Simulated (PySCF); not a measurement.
Gas-phase reaction: c-Si₃H₆ + 4 SiH₃F = 3 Si₂H₆ + SiF₄

Energies from PySCF, thermal terms from the rigid-rotor harmonic-oscillator model, ideal gas at 1 bar. † marks an energy on the PBE0/def2-TZVP geometry and frequencies; other levels use their own. CCSD(T) freezes the core. 6-31G* has spherical d functions here. All species are closed-shell singlets. B3LYP is the form with VWN-RPA correlation. c-Si₃H₆: computed as isolated molecules; such fragments, hydroxides, amides, oligomers or adducts are transient or little studied in the gas. CCSD(T) isn't extrapolated to the basis-set limit; its ΔH°(298 K) is -214.9 kJ in def2-SVP and -221.7 kJ in def2-TZVPP. The harmonic model lacks anharmonicity and excited electronic states, which grow with temperature; levels with a mode under 35 cm⁻¹ are left out. Internal rotation in Si₂H₆ is treated as a harmonic vibration of one conformer, which makes the entropy rough.

| level | ΔE electronic, kJ | ΔH°(298 K), kJ | ΔS°(298 K), J/K | ΔG°(2000 K), kJ |
|---|---|---|---|---|
| B3LYP/6-31G* | -233 | -232 | -153 | 33 |
| B3LYP/def2-TZVP† | -205 | -204 | -156 | 67 |
| BLYP/def2-TZVP† | -193 | -192 | -156 | 79 |
| CCSD(T)/def2-SVP† | -216 | -215 | -156 | 57 |
| CCSD(T)/def2-TZVPP† | -222 | -222 | -156 | 50 |
| PBE0/def2-QZVP† | -218 | -217 | -156 | 55 |
| r2SCAN/def2-TZVP† | -222 | -221 | -156 | 50 |
| ωB97M-V/def2-TZVP† | -216 | -216 | -156 | 56 |
| ωB97X-V/def2-TZVP† | -220 | -219 | -156 | 53 |
ΔH° is lowest at B3LYP/6-31G* and highest at BLYP/def2-TZVP†. No reference value is set beside these.
